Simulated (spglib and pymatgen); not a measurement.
Simulated powder pattern, Cu Kα1, λ = 1.54056 Å (kinematic, ideal powder, no thermal factors, no anomalous dispersion; the 14 strongest lines at most, above 1 %, up to 2θ = 90°):

```json
[
 {"2θ (°)": "12.58", "I/Imax (%)": "12"},
 {"2θ (°)": "19.47", "I/Imax (%)": "17"},
 {"2θ (°)": "25.31", "I/Imax (%)": "20"},
 {"2θ (°)": "27.67", "I/Imax (%)": "100"},
 {"2θ (°)": "29.32", "I/Imax (%)": "22"},
 {"2θ (°)": "30.50", "I/Imax (%)": "24"},
 {"2θ (°)": "31.63", "I/Imax (%)": "11"},
 {"2θ (°)": "32.57", "I/Imax (%)": "24"},
 {"2θ (°)": "33.16", "I/Imax (%)": "17"},
 {"2θ (°)": "33.85", "I/Imax (%)": "12"},
 {"2θ (°)": "39.71", "I/Imax (%)": "19"},
 {"2θ (°)": "40.97", "I/Imax (%)": "22"},
 {"2θ (°)": "45.55", "I/Imax (%)": "36"},
 {"2θ (°)": "49.09", "I/Imax (%)": "11"}
]
```

Q: Which structure gives this pattern?
A) InI2Br, P1 (No. 1), a = 7.1341 Å, b = 7.2368 Å, c = 8.1546 Å, α = 90.50°, β = 115.36°, γ = 119.42°
B) In3SnI5, P2₁/c (No. 14), a = 8.9937 Å, b = 9.0256 Å, c = 19.0654 Å, α = γ = 90.00°, β = 113.47°
C) SnIBr, Pnma (No. 62), a = 9.1105 Å, b = 4.4023 Å, c = 11.0598 Å, α = β = γ = 90.00°
D) InSnBr3, R3c, hexagonal axes (No. 161), a = b = 8.1783 Å, c = 20.3303 Å, α = β = 90.00°, γ = 120.00°

A: C, SnIBr, Pnma (No. 62), a = 9.1105 Å, b = 4.4023 Å, c = 11.0598 Å, α = β = γ = 90.00°

Other candidates: In3SnI5, DFT-relaxed, Materials Project mp-568522; InSnBr3, DFT-relaxed, Materials Project mp-998555; InI2Br, DFT-relaxed, Materials Project mp-1223696.

Coordinates from mp-1208879 of the Materials Project (computed, not measured). Analysis: spglib and pymatgen, 0.01 Å.
